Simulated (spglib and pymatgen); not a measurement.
**BaPb in Cmcm**

Space group Cmcm (No. 63); a = 5.388 Å, b = 12.788 Å, c = 4.895 Å, α = β = γ = 90.00°

```csv
atom,site,symmetry,x,y,z
Ba,4c,m2m,0.0000,0.1330,0.7500
Pb,4c,m2m,0.0000,0.5770,0.2500
```

Expand the sites to the full conventional cell.

8 atoms, in fractional coordinates:

```csv
atom,x,y,z
Ba,0.0000,0.1330,0.7500
Ba,0.0000,0.8670,0.2500
Ba,0.5000,0.3670,0.2500
Ba,0.5000,0.6330,0.7500
Pb,0.0000,0.4230,0.7500
Pb,0.0000,0.5770,0.2500
Pb,0.5000,0.0770,0.2500
Pb,0.5000,0.9230,0.7500
```

The structure is the DFT-relaxed one (GGA, GGA+U or r2SCAN) of Materials Project entry mp-20136. Worked out with spglib and pymatgen to 0.01 Å.
